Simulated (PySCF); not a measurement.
SMILES C=C[SiH2]c1ccco1 (C6H8OSi), singlet at its GFN2-xTB optimised geometry (Å):

```
16

C     -0.7407    -3.1449     0.4759
C     -0.6411    -2.0652    -0.2828
Si    -1.5508    -0.4446     0.0197
C     -0.2636     0.9187     0.0000
C      1.1064     0.9187     0.0000
C      1.5169     2.2698     0.0000
C      0.3688     3.0017     0.0009
O     -0.7046     2.2008     0.0012
H     -0.2084    -4.0602     0.2635
H     -1.3655    -3.1627     1.3541
H      0.0018    -2.1141    -1.1547
H     -2.5203    -0.1981    -1.0569
H     -2.2370    -0.4689     1.3171
H      1.7372     0.0528     0.0005
H      2.5203     2.6446    -0.0007
H      0.1949     4.0602     0.0004
```

Computed with PBE/def2-TZVP in PySCF. Cells within 0.4 Å of a nucleus heavier than hydrogen are left out (blank, or x).

Map of the Laplacian of the electron density (e/bohr⁵), clipped to [-1.50, 1.50] on the plane z = 0.6 Å:

```
|2222222222222222222222222222222|
|2222222222222222222222222222222|
|2222222222222222222222222222222|
|2222222222222222222222222222222|
|2222222222222222222222222222222|
|2222222222222222222222222222222|
|2222222222222223332222222222222|
|2222222222222233332222222222222|
|2222222222222333233332222222222|
|2222222222223543322333222222222|
|2222222222224554332233222222222|
|2222222222223443333332222222222|
|2222222222223333332322222222222|
|2222222222222322222322222222222|
|2222222222222223333322222222222|
|2222222222233223233322222222222|
|2222222222299222222222222222222|
|2222222222233222222222222222222|
|2222222222222222222222222222222|
|2222222222223332222222222222222|
|2222222222223333222222222222222|
|2222222222233223222222222222222|
|2222222222231xx3222222222222222|
|2222222222232x03222222222222222|
|2222222222223312222222222222222|
|2222222222222333222222222222222|
|2222222222222222222222222222222|
|2222222222222222222222222222222|
|2222222222222222222222222222222|
|2222222222222222222222222222222|
|2222222222222222222222222222222|
```
Scale: ten equal steps from -0.529 (start of '0') to 1.50 (end of '9'), in the order '0123456789'; x runs from -6.50 to 6.50, y from -6.50 (bottom) to 6.50 (top).
